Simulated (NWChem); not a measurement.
```csv
,SMILES,formula,geometry optimised at
A,[Cl][Zr]([F])([F])[F],ZrClF3,PBE0/def2-SVP
B,O=C=[N][GaH2],CH2GaNO,B3LYP/6-31G* (spherical d)
C,CC(F)(F)Br,C2H3BrF2,PBE0/def2-SVP
D,FB([SeH])[SeH],BH2Se2F,B3LYP/6-31G* (spherical d)
```

Rank by dipole moment, lowest first, as NWChem gives it at B3LYP/def2-SVP; def2 core potentials past Kr. Flexible species stand in one conformer each, which need not be the lowest.

A (0.12 D), D (0.83 D), C (2.04 D), B (2.69 D)
